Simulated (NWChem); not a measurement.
System: CH$_{3}$ClO$_{3}$Si; SMILES O[Si]1(Cl)OCO1

```xyz
9

O      1.9008    -0.4487     0.0000
Si     0.3043    -0.0397     0.0000
Cl    -0.6832    -1.8297     0.0000
O     -0.2469     1.1128    -1.1184
C     -0.6924     1.9015     0.0000
O     -0.2469     1.1128     1.1184
H      2.5142     0.3085     0.0000
H     -0.2077     2.9048     0.0000
H     -1.8014     2.0062     0.0000
```
Atoms are numbered in this order, from 1.

Results from NWChem. Pople sets run with spherical d functions. The geometry was optimised at PBE-D3(BJ)/def2-SVP. Solvent water, SMD (1 M gas to 1 M solution), gas-phase geometry. Reactions with the solvent are ignored.

Problem. Taking B3LYP/6-311++G** as the yardstick, which of these has the fewest basis functions while keeping “dipole in solution (D)” within 0.1 D of it: B3LYP/6-311G**; B3LYP/6-31+G*; B3LYP/3-21G; B3LYP/6-31G*; B3LYP/STO-3G?

Solution. B3LYP/6-31+G* (a larger set in the list lies outside the tolerance).
| level | basis functions | dipole in solution (D) | relative time (rough) |
|---|---|---|---|
| B3LYP/STO-3G | 41 | 3.64 | 1 |
| B3LYP/3-21G | 68 | 4.09 | 1 |
| B3LYP/6-31G* | 98 | 3.20 | 5 |
| B3LYP/6-31+G* | 122 | 3.09 | 8 |
| B3LYP/6-311G** | 142 | 3.23 | 6 |
| B3LYP/6-311++G** | 169 | 3.01 | 10 |

The yardstick is one finite set, not the basis-set limit.
